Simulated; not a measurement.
A run for the program: U-BLYP/def2-TZVPP on Cl2OW (SMILES [O]=[W]([Cl])[Cl]), 2S+1 = 3, a spin state set in the input, which need not be the lowest. Elements past Kr take the def2 small-core potentials; no spin–orbit coupling.

Input for the program:
```yaml
crystal:
  periodic: [false, false, false]
  atoms:
    - {symbol: W, position_ang: [-0.11496016, -0.07410374, -0.03444926]}
    - {symbol: O, position_ang: [-1.35200667, -1.19493297, -0.28522395]}
    - {symbol: Cl, position_ang: [-0.36427277, 2.06181613, -0.82150604]}
    - {symbol: Cl, position_ang: [1.77325187, -0.72581414, 1.08503510]}
basis:
  gaussian:
    orbitals: def2-TZVPP
hamiltonian:
  xc: {name: BLYP}
magnetization: {spin_polarized: true, initial_magnetization: 2}
```

The head of its log:

```
WARN dft: RAYON_NUM_THREADS=4 ignored (pool sized by the plan → 4); use --threads N
Functional definition: BLYP
integrals: 0.10 GiB planned
1074 factors; their error is unknown
mean field: 0.78 GiB planned
mean field evaluation 1: about -28913.3674 eV, gradient 5.4e1 eV
mean field evaluation 2: about -28706.5818 eV, gradient 1.8e2 eV
```

Problem. Predict the final total energy.

Solution. -1062.9075 hartree.
